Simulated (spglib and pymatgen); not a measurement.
# V2CuO6: one structure

V$_{2}$CuO$_{6}$: monoclinic, a = 9.1898 Å, b = 3.5176 Å, c = 6.4348 Å, α = 90.00°, β = 110.63°, γ = 90.00°.

Task: Give the spacings of the planes (0 3 -1) and (2 3 -1) and the angle between them.

Result: d(0 3 -1) = 1.151 Å, d(2 3 -1) = 1.131 Å, angle between normals 15.2°; both lie in the zone [0 -1 -3].

Task: Compute d for (0 2 -1) and (3 2 -2) and their interplanar angle.

Result: d(0 2 -1) = 1.688 Å, d(3 2 -2) = 1.453 Å, angle between normals 28.6°; both lie in the zone [-2 -3 -6].

Task: Give the spacings of the planes (0 2 -1) and (-1 0 3) and the angle between them.

Result: d(0 2 -1) = 1.688 Å, d(-1 0 3) = 2.128 Å, angle between normals 105.8°; both lie in the zone [612].

Structure: Materials Project mp-540757, relaxed with DFT. Analysis: spglib and pymatgen, 0.01 Å.
